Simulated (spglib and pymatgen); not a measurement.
Film: TmGa3Os, Pm-3m (No. 221), a = b = c = 6.3407 Å, α = β = γ = 90.00°.

Substrate: SrTiO3, Pm-3m (No. 221), a = b = c = 3.9127 Å, α = β = γ = 90.00°; face (110).

**Question.** Find a small coincidence cell for low-index faces of TmGa3Os on SrTiO3 (110), and its misfit.

**Answer.** This is not unique; one that fits is lattice matching after Zur and McGill, cells up to 250 Å², about 3 % in length and 1 % in angle, strain as put on the film; geometry alone, chemistry at the interface ignored.

```json
[
 {"film face": "(001)", "film meshes": "none", "substrate meshes": "–", "area (Å²)": "–", "side 1 (Å)": "–", "side 2 (Å)": "–", "angle (°)": "–", "strain 1 (%)": "–", "strain 2 (%)": "–"},
 {"film face": "(110)", "film meshes": "3", "substrate meshes": "8", "area (Å²)": "173.2", "side 1 (Å)": "11.07", "side 2 (Å)": "15.65", "angle (°)": "90.0", "strain 1 (%)": "+0.8", "strain 2 (%)": "+0.8"},
 {"film face": "(111)", "film meshes": "none", "substrate meshes": "–", "area (Å²)": "–", "side 1 (Å)": "–", "side 2 (Å)": "–", "angle (°)": "–", "strain 1 (%)": "–", "strain 2 (%)": "–"},
 {"film face": "(211)", "film meshes": "none", "substrate meshes": "–", "area (Å²)": "–", "side 1 (Å)": "–", "side 2 (Å)": "–", "angle (°)": "–", "strain 1 (%)": "–", "strain 2 (%)": "–"}
]
```

SrTiO3: Structure: Materials Project mp-5229, relaxed with DFT.

Structure: Materials Project mp-1207932, relaxed with DFT. Analysis: spglib and pymatgen, 0.01 Å.
